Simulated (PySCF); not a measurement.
The multiplicity is imposed and other spin states were not computed.

B3LYP has the VWN-RPA correlation part, as in Gaussian. 

```xyz
5

Zn     0.0200    -0.0233    -0.0096
N     -0.6262    -0.9198     1.4435
H     -1.6508    -0.8635     1.5114
H     -0.2735    -0.5321     2.3283
F      0.7153     0.6592    -1.4577
```

Charge 0, multiplicity 1.

Q: Give the Mulliken and meta-Löwdin atomic charges from B3LYP-D3(BJ)/def2-TZVP // TPSS-D3(BJ)/def2-SVP run with PySCF 2.14.0.

A: 
| atom | Mulliken (e) | meta-Löwdin (e) |
|---|---|---|
| Zn1 | 0.65 | 1.25 |
| N2 | -0.63 | -0.95 |
| H3 | 0.23 | 0.22 |
| H4 | 0.23 | 0.22 |
| F5 | -0.48 | -0.74 |
